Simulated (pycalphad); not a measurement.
CALPHAD calculation (pycalphad, COST 507 light-alloy database (1999)), 1 atm. No gas phase is included, though pure Al would boil below 2777 °C. These are 1990s assessments: newer ones move some temperatures and phases. Kinetics are ignored, which matters at the lower temperatures.

### Question
How does the equilibrium phase assembly of Ta-16.06Al (wt.%) change on cooling from 2777 °C to 227 °C?

### Answer
```csv
T (°C),phases above,phases below
1550.7,liquid,AL3TA2_H + liquid
1546.6,AL3TA2_H + liquid,AL3TA2_H + SIGMA
1225.0,AL3TA2_H + SIGMA,AL3TA2_L + SIGMA
```
Changes were sought between steps of 75 K, so a narrower field can be missed.

Database names, with the compositions (at.%) that they take in these runs: AL3TA2_H: Al 60 Ta 40; SIGMA: Ta 57-61 Al 39-43; AL3TA2_L: Al 60 Ta 40.
